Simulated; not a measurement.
Input for the program: R-CCSD(T)/cc-pVDZ on C5H12 (SMILES CCC(C)C), a point of a torsion scan.

Input for the program:
```yaml
crystal:
  periodic: [false, false, false]
  atoms:
    - {symbol: C, position_ang: [1.64607999, 0.83734770, 0.10733842]}
    - {symbol: C, position_ang: [0.69055080, 0.21205096, 1.11777506]}
    - {symbol: C, position_ang: [-0.60178342, -0.36686116, 0.51839318]}
    - {symbol: C, position_ang: [-1.21668124, -1.35977687, 1.50437198]}
    - {symbol: C, position_ang: [-0.36622717, -1.07945496, -0.81317224]}
    - {symbol: H, position_ang: [2.47779826, 1.30653119, 0.62907504]}
    - {symbol: H, position_ang: [2.05057408, 0.08866879, -0.56688277]}
    - {symbol: H, position_ang: [1.14170111, 1.60141006, -0.48117111]}
    - {symbol: H, position_ang: [0.42187543, 0.95665147, 1.87007048]}
    - {symbol: H, position_ang: [1.22331910, -0.59231292, 1.63286370]}
    - {symbol: H, position_ang: [-1.30873908, 0.45231730, 0.34778659]}
    - {symbol: H, position_ang: [-0.55946722, -2.21695002, 1.63329400]}
    - {symbol: H, position_ang: [-2.17864562, -1.71636502, 1.14223214]}
    - {symbol: H, position_ang: [-1.36924604, -0.89484005, 2.47651726]}
    - {symbol: H, position_ang: [0.39275846, -1.85111231, -0.70213652]}
    - {symbol: H, position_ang: [-0.04888477, -0.38462499, -1.58552647]}
    - {symbol: H, position_ang: [-1.28724948, -1.55407743, -1.14567430]}
basis:
  gaussian:
    orbitals: cc-pVDZ
magnetization: {spin_polarized: false}
correlation: {method: ccsd_t, electrons: outside_noble_gas}
scf: {lower_state_search: off}
```

Problem. Predict the final total energy.

Solution. -197.1746 hartree (reference determinant -196.3424, T1 diagnostic 0.007).

Problem. How many basis functions does it have, and what does it roughly cost on one machine?

Solution. 130 functions; roughly 60 core-seconds.
